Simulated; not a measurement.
Defect migration in ScAl (Pm-3m): Al vacancy, neutral cell. Method: PBE, PAW (plane waves to 420 eV).

36-site cell at the relaxed PBE lattice, a 2×2×3 k-point mesh shifted by half a step, smearing 0.10 eV, spin-restricted, no finite-size correction. Energies are static. Forms of the defect that were not tried may lie lower.

Barriers: single points on a 3×3×4 k-point mesh shifted by half a step at the bands' geometries.

The step: one Al atom jumps into the vacancy from a nearby Al site. Atoms about the jump, Cartesian Å from the middle of the jump, before and after:

```tsv
atom	x0	y0	z0	x1	y1	z1
Al1	1.72	0.00	0.00	-1.72	0.00	0.00
Sc2	-0.07	-1.61	1.60	0.07	-1.61	1.60
Sc3	-0.07	1.62	1.60	0.07	1.62	1.60
Sc4	-0.07	-1.61	-1.60	0.07	-1.61	-1.60
Sc5	-0.07	1.62	-1.60	0.07	1.62	-1.60
```

**Question.** Where do these atoms stand at the saddle point, and how high is it?

**Answer.** 
| atom | x | y | z |
|---|---|---|---|
| Al1 | 0.00 | 0.00 | 0.05 |
| Sc2 | 0.00 | -2.00 | 1.79 |
| Sc3 | -0.01 | 2.01 | 1.79 |
| Sc4 | 0.00 | -1.96 | -1.77 |
| Sc5 | 0.00 | 1.96 | -1.77 |
It lies 2.46 eV above the start and 2.46 eV above the end. The saddle point's order was not checked, and it lies on a symmetry element of the cell, where a band can be held. Symmetry-equivalent saddle points exist between the same ends.
